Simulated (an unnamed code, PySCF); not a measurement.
This singlet lies 2.02 eV below the relaxed triplet at the level frozen-core CCSD(T)/cc-pVTZ // B3LYP-D3(BJ)/def2-TZVP (unnamed code).

B3LYP has the VWN-RPA correlation part, as in Gaussian. 

# CH₃FGe, SMILES `[CH3][Ge][F]` (lower singlet) (charge 0, multiplicity 1)

Level of theory: B3LYP-D3(BJ)/def2-TZVP in PySCF.

HOMO: -6.70 eV
dipole moment: 2.14 D
HOMO–LUMO gap: 4.04 eV
LUMO: -2.67 eV
total energy: -2216.8994 Ha
cost: about 26 core-seconds (a rough figure)

```xyz
6

C     -0.5880     0.0032     0.0550
Ge     1.1947    -0.4456     0.8391
F      2.1317     0.1534    -0.5508
H     -0.7033    -0.5302    -0.8933
H     -1.4149    -0.2545     0.7183
H     -0.6203     1.0737    -0.1683
```
Charge 0, spin multiplicity 1.
